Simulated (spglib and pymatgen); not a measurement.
# CeZnNi in P-62m

Space group P-62m (No. 189); a = 7.008 Å, b = 7.008 Å, c = 3.822 Å, α = 90.00°, β = 90.00°, γ = 120.00°

| atom | site | symmetry | x | y | z |
|---|---|---|---|---|---|
| Ce | 3g | m2m | 0.5829 | 0.5829 | 0.5000 |
| Zn | 3f | m2m | 0.2327 | 0.2327 | 0.0000 |
| Ni | 2c | -6.. | 0.3333 | 0.6667 | 0.0000 |
| Ni | 1b | -62m | 0.0000 | 0.0000 | 0.5000 |

Q: How many optical modes are there at Γ, of which symmetry, and which show in IR and Raman spectra?

A: Point group -6m2, 9 atoms in the primitive cell, 27 modes. Γ = 2A1' + 2A2' + 7E' + A1'' + 4A2'' + 2E''. Acoustic: E' + A2''. IR active: 6E' + 3A2''. Raman active: 2A1' + 6E' + 2E''. Silent: 2A2' + A1''. (Labels as in phonopy's character tables, standard setting.)

Structure: Materials Project mp-1079342, relaxed with DFT. By spglib and pymatgen, symprec 0.01 Å.
